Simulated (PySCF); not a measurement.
Gas-phase reaction: CO + 2 CH3OH = HCOOH + CH3OCH3

Method: PySCF energies plus ideal-gas RRHO corrections (1 bar). The comparison is the NASA 1993 polynomial table, which mixes measured and estimated data. † marks an energy on the PBE0/def2-TZVP geometry and frequencies; other levels use their own. MP2 and CCSD(T) freeze the core. 6-31G* has spherical d functions here. All species are closed-shell singlets. MP2 isn't extrapolated to the basis-set limit; its ΔH°(298 K) is -66.7 kJ in def2-SVP and -54.4 kJ in def2-TZVPP. CCSD(T) isn't extrapolated to the basis-set limit; its ΔH°(298 K) is -58.0 kJ in def2-SVP and -45.0 kJ in def2-TZVPP. The harmonic model lacks anharmonicity and excited electronic states, which grow with temperature; levels with a mode under 35 cm⁻¹ are left out. Internal rotation in CH3OH, HCOOH, CH3OCH3 is treated as a harmonic vibration of one conformer, which makes the entropy rough.

```json
[
 {"level": "table", "ΔH°(298 K), kJ": "-50.3", "minus table": "-", "ΔG°(1000 K), kJ": "108.4"},
 {"level": "CCSD(T)/def2-TZVPP†", "ΔH°(298 K), kJ": "-45.0", "minus table": "5.3", "ΔG°(1000 K), kJ": "118.4"},
 {"level": "HF/6-31G*", "ΔH°(298 K), kJ": "-37.5", "minus table": "12.8", "ΔG°(1000 K), kJ": "126.5"},
 {"level": "M06-2X/def2-TZVP†", "ΔH°(298 K), kJ": "-64.5", "minus table": "-14.2", "ΔG°(1000 K), kJ": "98.9"},
 {"level": "MP2/def2-TZVPP†", "ΔH°(298 K), kJ": "-54.4", "minus table": "-4.1", "ΔG°(1000 K), kJ": "108.9"},
 {"level": "PBE/def2-TZVP†", "ΔH°(298 K), kJ": "-97.1", "minus table": "-46.8", "ΔG°(1000 K), kJ": "66.2"},
 {"level": "r2SCAN/def2-TZVP†", "ΔH°(298 K), kJ": "-94.0", "minus table": "-43.7", "ΔG°(1000 K), kJ": "69.3"}
]
```
